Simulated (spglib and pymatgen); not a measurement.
Space group I-42m (No. 121); a = b = 9.8048 Å, c = 4.8172 Å, α = β = γ = 90.00°

```csv
atom,site,symmetry,x,y,z
Mo,8i,..m,0.2008,0.2008,0.2672
Mo,8f,.2.,0.0000,0.3550,0.0000
Mo,8i,..m,0.0925,0.0925,0.7662
P,8g,.2.,0.2084,0.5000,0.0000
```

**Question.** Describe the stacking of atomic layers parallel to (110) and the surface mesh of an ideal cut.

**Answer.** Surface mesh 4.817 Å × 7.340 Å, angle 109.2°, area 33.40 Å². The stacking repeats (up to a lateral shift) every 6.933 Å. Layers (atoms within 0.1 Å grouped), per mesh:

| layer | height (Å) | atoms | gap to next (Å) |
|---|---|---|---|
| 1 | 0.00 | Mo | 0.32 |
| 2 | 0.32 | Mo2 | 0.44 |
| 3 | 0.76 | P2 | 0.74 |
| 4 | 1.50 | Mo | 1.28 |
| 5 | 2.78 | Mo4 | 1.28 |
| 6 | 4.07 | Mo | 0.74 |
| 7 | 4.81 | P2 | 0.44 |
| 8 | 5.25 | Mo2 | 0.32 |
| 9 | 5.57 | Mo | 1.36 |

Coordinates from mp-10004 of the Materials Project (computed, not measured). (spglib and pymatgen; tolerance 0.01 Å.)
